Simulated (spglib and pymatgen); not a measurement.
```
CELL_PARAMETERS angstrom
      0.00000     4.38502     4.38502
      4.38502     0.00000     4.38502
      4.38502     4.38502     0.00000
ATOMIC_POSITIONS crystal
  K  0.50000 0.50000 0.50000
  Rb 0.25000 0.25000 0.25000
  Rb 0.75000 0.75000 0.75000
  Cr 0.00000 0.00000 0.00000
  F  0.78246 0.78246 0.21754
  F  0.21754 0.21754 0.78246
  F  0.21754 0.78246 0.78246
  F  0.78246 0.21754 0.21754
  F  0.78246 0.21754 0.78246
  F  0.21754 0.78246 0.21754
```

Problem. Write the same structure as an XYZ file.

Solution. 
```xyz
10
Lattice="0.0000 4.3850 4.3850 4.3850 0.0000 4.3850 4.3850 4.3850 0.0000" Properties=species:S:1:pos:R:3 pbc="T T T"
K      4.3850     4.3850     4.3850
Rb     2.1925     2.1925     2.1925
Rb     6.5775     6.5775     6.5775
Cr     0.0000     0.0000     0.0000
F      4.3850     4.3850     6.8622
F      4.3850     4.3850     1.9078
F      6.8622     4.3850     4.3850
F      1.9078     4.3850     4.3850
F      4.3850     6.8622     4.3850
F      4.3850     1.9078     4.3850
```

The structure is the DFT-relaxed one (GGA, GGA+U or r2SCAN) of Materials Project entry mp-556264. By spglib and pymatgen, symprec 0.01 Å.
